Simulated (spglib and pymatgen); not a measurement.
# NaEuS2 in R-3m

```cif
data_Eu3Na3S6
_chemical_formula_sum 'Na3 Eu3 S6'
_space_group_name_H-M_alt 'R-3m :H'
_space_group_IT_number 166
_space_group_name_Hall '-R 3 2"'
_cell_length_a 4.11622
_cell_length_b 4.11622
_cell_length_c 19.52717
_cell_angle_alpha 90.000
_cell_angle_beta 90.000
_cell_angle_gamma 120.000
loop_
_atom_site_label
_atom_site_type_symbol
_atom_site_symmetry_multiplicity
_atom_site_Wyckoff_symbol
_atom_site_fract_x
_atom_site_fract_y
_atom_site_fract_z
_atom_site_occupancy
Na1 Na 3 b 0.00000 0.00000 0.50000 1
Eu1 Eu 3 a 0.00000 0.00000 0.00000 1
S1 S 6 c 0.00000 0.00000 0.25552 1
```

Task: Decompose the zone-centre vibrations into irreducible representations and say which are IR or Raman active.

Result: Point group -3m, 4 atoms in the primitive cell, 12 modes. Γ = A1g + Eg + 3A2u + 3Eu. Acoustic: A2u + Eu. IR active: 2A2u + 2Eu. Raman active: A1g + Eg. Silent: none. (Labels as in phonopy's character tables, standard setting.)

Coordinates from mp-1007910 of the Materials Project (computed, not measured). Analysis: spglib and pymatgen, 0.01 Å.
